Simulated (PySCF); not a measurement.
Computed shifts of a molecule GeH8N2Si, HF/pcSseg-1 run with PySCF, GIAO, gas phase, atoms alike by connectivity averaged where their shifts nearly agree, in ppm (number of nuclei): ²⁹Si: -36.8 (1). ¹⁵N: 17.3 (1), -0.5 (1). ¹H: 4.58 (3), 4.52 (2), 0.98 (1), 0.88 (1), -0.23 (1). References: ²⁹Si against TMS (σ = 393.8 ppm); ¹⁵N against NH3 (σ = 267.3 ppm); ⁷³Ge against GeH4 (σ = 1776.1 ppm); ¹H against TMS (σ = 31.99 ppm), references at their B3LYP-D3(BJ)/def2-TZVP geometries, non-relativistic. Geometry: r2SCAN-D4/def2-SVP. Other conformers were not sampled.

### Question
Identify the compound among the candidates.
(A) [NH2][GeH2][NH][SiH3]
(B) N[SiH2][NH][GeH3]
(C) [NH2][GeH]([NH2])[SiH3]
(D) N[SiH](N)[GeH3]

### Answer
B, N[SiH2][NH][GeH3]
